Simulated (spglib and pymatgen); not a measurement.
Ba2CuOsO6 structure problem

A powder of Ba2CuOsO6 is tetragonal.

Simulated powder pattern, Cu Kα, λ = 1.54184 Å (kinematic, ideal powder, no thermal factors, no anomalous dispersion; the 18 strongest lines at most, above 1 %, up to 2θ = 90°):

```csv
2θ (°),I/Imax (%)
18.46,22
29.98,100
31.15,45
34.41,3.4
36.45,7.4
41.14,16
44.63,26
52.49,21
54.70,38
62.31,18
64.95,8.0
68.14,10
73.17,8.0
73.78,8.1
79.84,8.6
85.18,12
88.15,10
89.93,10
```

Assign Miller indices and find the cell.

Centring I, a = 5.7431 Å, b = 5.7431 Å, c = 8.7759 Å, α = 90.00°, β = 90.00°, γ = 90.00°. Lines: 18.46° (101), 29.98° (112), 31.15° (200), 34.41° (103), 36.45° (211)+(121), 41.14° (004), 44.63° (220), 52.49° (204), 54.70° (312)+(132), 62.31° (224), 64.95° (400), 68.14° (116), 73.17° (332), 73.78° (240)+(420), 79.84° (404), 85.18° (316)+(136), 88.15° (244)+(424), 89.93° (152)+(512). The structure behind the pattern has space group I4/m (No. 87); the lines alone need not fix it.

Structure: Materials Project mp-1078741, relaxed with DFT. (spglib and pymatgen; tolerance 0.01 Å.)
